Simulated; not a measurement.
C₂H₆As, doublet, geometry from GFN2-xTB; CASSCF(5,4)/STO-3G.

The program was given this input:
Input for the program:
```yaml
crystal:
  periodic: [false, false, false]
  atoms:
    - {symbol: C, position_ang: [1.42229663, -0.26366711, 0.85238496]}
    - {symbol: As, position_ang: [0.02096727, 0.11984988, -0.48566321]}
    - {symbol: C, position_ang: [-1.49184686, -0.13388513, 0.75860127]}
    - {symbol: H, position_ang: [1.30259476, -1.26814001, 1.25722042]}
    - {symbol: H, position_ang: [2.41293550, -0.18988816, 0.40955010]}
    - {symbol: H, position_ang: [1.36504329, 0.44078246, 1.68163700]}
    - {symbol: H, position_ang: [-1.48804370, -1.14385836, 1.16741140]}
    - {symbol: H, position_ang: [-2.44155330, 0.02630750, 0.25332174]}
    - {symbol: H, position_ang: [-1.42559517, 0.56506412, 1.59182798]}
basis:
  gaussian:
    orbitals: STO-3G
hamiltonian:
  xc: hf
correlation: {active_space: {window: {electrons: 5, orbitals: 4}}}
magnetization: {spin_polarized: false, initial_magnetization: 1}
```

Question: Write the output that the program gives for this input, abridged.

Answer: 
```
Functional definition: HF
401 factors; integrals over basis functions are off by at most 2.8e-5 eV
mean field evaluation 1: about -62247.8299 eV, gradient 1.1e1 eV
mean field evaluation 2: about -62247.9192 eV, gradient 1.0e1 eV
mean field evaluation 4: about -62248.5007 eV, gradient 7.8e-1 eV
mean field evaluation 8: about -62248.5041 eV, gradient 1.4e-6 eV
mean field -62248.50412978 eV, -2287.5903332177 hartree, gradient 2.9e-7 eV, S^2 0.750000; 0 other end points of the search recorded, 0 dependent functions left out
reference -62248.50412978 eV, -2287.5903332177 hartree; 26, 25 occupied and 8, 9 virtual orbitals, 401 factors
state -62249.00527159 eV, -2287.6087498399 hartree
Total energy: -62249.00527159 eV, -2287.6087498399 hartree
```
